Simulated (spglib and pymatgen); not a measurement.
```cif
data_Lu3O6Rb3
_chemical_formula_sum 'Rb3 Lu3 O6'
_space_group_name_H-M_alt 'R-3m :H'
_space_group_IT_number 166
_space_group_name_Hall '-R 3 2"'
_cell_length_a 3.37697
_cell_length_b 3.37697
_cell_length_c 19.42294
_cell_angle_alpha 90.000
_cell_angle_beta 90.000
_cell_angle_gamma 120.000
loop_
_atom_site_label
_atom_site_type_symbol
_atom_site_symmetry_multiplicity
_atom_site_Wyckoff_symbol
_atom_site_fract_x
_atom_site_fract_y
_atom_site_fract_z
_atom_site_occupancy
Rb1 Rb 3 a 0.00000 0.00000 0.00000 1
Lu1 Lu 3 b 0.00000 0.00000 0.50000 1
O1 O 6 c 0.00000 0.00000 0.22392 1
```

Question: Describe the stacking of atomic layers parallel to (100) and the surface mesh of an ideal cut.

Answer: Surface mesh 3.377 Å × 19.423 Å, angle 90.0°, area 65.59 Å². The stacking repeats (up to a lateral shift) every 0.975 Å. Layers (atoms within 0.1 Å grouped), per mesh:

```csv
layer,height (Å),atoms,formal charge,gap to next (Å)
1,0.00,Lu O2 Rb,0,0.97
```

With formal charges Rb +1, Lu +3, O -2: every layer is neutral, Tasker type I (non-polar).

Coordinates from mp-7480 of the Materials Project (computed, not measured). (spglib and pymatgen; tolerance 0.01 Å.)
